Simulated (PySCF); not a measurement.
Gas-phase reaction: GaH + 5 C3H4 (allene) → Ga(CH3)3 + 2 C6H6

Method: PySCF energies plus ideal-gas RRHO corrections (1 bar). † marks an energy on the PBE0/def2-TZVP geometry and frequencies; other levels use their own. 6-31G* has spherical d functions here. All species are closed-shell singlets. B3LYP is the form with VWN-RPA correlation. Ga: all electrons, no relativistic terms. Methyl groups turn as free rotors in Ga(CH3)3. GaH: computed as isolated molecules; such fragments, hydroxides, amides, oligomers or adducts are transient or little studied in the gas. The harmonic model lacks anharmonicity and excited electronic states, which grow with temperature; levels with a mode under 35 cm⁻¹ are left out.

```tsv
level	ΔE electronic, kJ	ΔH°(298 K), kJ	ΔS°(298 K), J/K	ΔG°(1800 K), kJ
B3LYP/6-31G*	-1006	-954	-518	-6
B3LYP/def2-TZVP†	-949	-897	-519	53
HF/6-31G*	-1025	-974	-520	-20
PBE/def2-TZVP†	-1016	-964	-519	-14
PBE0/def2-SVP†	-1153	-1100	-519	-150
LDA/def2-TZVP†	-1199	-1147	-519	-196
ωB97M-V/def2-TZVP†	-1053	-1001	-519	-50
ωB97X-V/def2-TZVP†	-1101	-1049	-519	-98
```
ΔH° is lowest at LDA/def2-TZVP† and highest at B3LYP/def2-TZVP†. No reference value is set beside these.
